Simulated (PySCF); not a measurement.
Gas-phase reaction: 3 C2H2 (acetylene) = C6H6

Method: PySCF energies plus ideal-gas RRHO corrections (1 bar). The comparison is the NASA 1993 polynomial table, which mixes measured and estimated data. † marks an energy on the PBE0/def2-TZVP geometry and frequencies; other levels use their own. MP2 freezes the core. 6-31G* has spherical d functions here. All species are closed-shell singlets. MP2 isn't extrapolated to the basis-set limit; its ΔH°(298 K) is -652.4 kJ in def2-SVP and -628.1 kJ in def2-TZVPP. The harmonic model lacks anharmonicity and excited electronic states, which grow with temperature; levels with a mode under 35 cm⁻¹ are left out.

```tsv
level	ΔH°(298 K), kJ	minus table	ΔG°(2500 K), kJ
table	-601.7	-	276.1
BLYP/def2-TZVP†	-562.4	39.3	308.0
HF/6-31G*	-621.5	-19.8	240.4
MP2/def2-SVP†	-652.4	-50.7	218.0
MP2/def2-TZVPP†	-628.1	-26.4	242.3
PBE0/def2-TZVP	-690.5	-88.8	179.9
```
